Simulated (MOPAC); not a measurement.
MOPAC input (AM1):

```
AM1 1SCF UHF MS=0.5 GEO-OK AUX(PRECISION=9) THREADS=1
C2H5S

C     1.59577276 1    0.60735249 1   -0.00303790 1
C     0.14939776 1    0.86597711 1    0.00265968 1
S    -0.77340361 1   -0.76710447 1   -0.00024781 1
H    -2.01153521 1   -0.23982881 1    0.00574246 1
H    -0.16070442 1    1.40486001 1    0.89644844 1
H    -0.16656328 1    1.41134253 1   -0.88512502 1
H     2.12416867 1    0.42528553 1    0.92200877 1
H     2.11806883 1    0.43203467 1   -0.93284027 1
```

Problem. What heat of formation does the run end on, and which ionisation energy by Koopmans theorem?

Solution. 24.78 kcal/mol; 8.94 eV.
